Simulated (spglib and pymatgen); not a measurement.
```cif
data_Ho4Te4
_chemical_formula_sum 'Ho4 Te4'
_space_group_name_H-M_alt 'Fm-3m'
_space_group_IT_number 225
_space_group_name_Hall '-F 4 2 3'
_cell_length_a 6.11144
_cell_length_b 6.11144
_cell_length_c 6.11144
_cell_angle_alpha 90.000
_cell_angle_beta 90.000
_cell_angle_gamma 90.000
loop_
_atom_site_label
_atom_site_type_symbol
_atom_site_symmetry_multiplicity
_atom_site_Wyckoff_symbol
_atom_site_fract_x
_atom_site_fract_y
_atom_site_fract_z
_atom_site_occupancy
Ho1 Ho 4 a 0.00000 0.00000 0.00000 1
Te1 Te 4 b 0.50000 0.50000 0.50000 1
```

Problem. How many optical modes are there at Γ, of which symmetry, and which show in IR and Raman spectra?

Solution. Point group m-3m, 2 atoms in the primitive cell, 6 modes. Γ = 2T1u. Acoustic: T1u. IR active: T1u. Raman active: none. Silent: none. (Labels as in phonopy's character tables, standard setting.)

Coordinates from mp-919 of the Materials Project (computed, not measured). (spglib and pymatgen; tolerance 0.01 Å.)
